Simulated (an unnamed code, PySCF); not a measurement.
Reaction (SMILES): CCC(C)CC -> [CH2]CC(C)CC + H atom (the C-H bond at the site shown breaks; other sites are not compared here)
Structures are relaxed separately at B3LYP-D3(BJ)/def2-TZVP in the unnamed code, one conformer each, not searched for the lowest.

Quantity: bond dissociation energy (enthalpy at 298 K, with B3LYP-D3(BJ) rigid-rotor harmonic-oscillator terms from PySCF), in kcal/mol. Correlated levels leave the core frozen unless marked. UHF or UKS for open shells. No spin-orbit coupling. No relativistic terms. Basis-set limits of correlation are two-point, X^-3; Hartree-Fock from the larger set. The bracket is a focal-point correction in the basis named.

| level | program | bond dissociation energy (kcal/mol) | minus last row |
|---|---|---|---|
| HF/cc-pVDZ | unnamed code | 74.2 | -27.2 |
| BLYP-D3(BJ)/def2-TZVPD | unnamed code + dftd3 | 97.0 | -4.4 |
| BLYP-D4/def2-TZVPD | unnamed code + dftd4 | 97.1 | -4.3 |
| PBE0/STO-3G | unnamed code | 128.2 | 26.8 |
| PBE0/def2-TZVP | unnamed code | 96.4 | -5.0 |
| CAM-B3LYP-D4/def2-TZVPD | unnamed code + dftd4 | 98.9 | -2.5 |
| PBE-QIDH/def2-TZVPD | unnamed code | 97.5 | -3.9 |
| RPA@PBE/cc-pVTZ | unnamed code | 99.2 | -2.2 |
| RI-MP2/cc-pVQZ | unnamed code | 100.5 | -0.9 |
| RI-MP2/CBS(cc-pVTZ,cc-pVQZ)+[CCSD(T)-MP2]/cc-pVTZ | unnamed code | 101.4 | 0.0 |
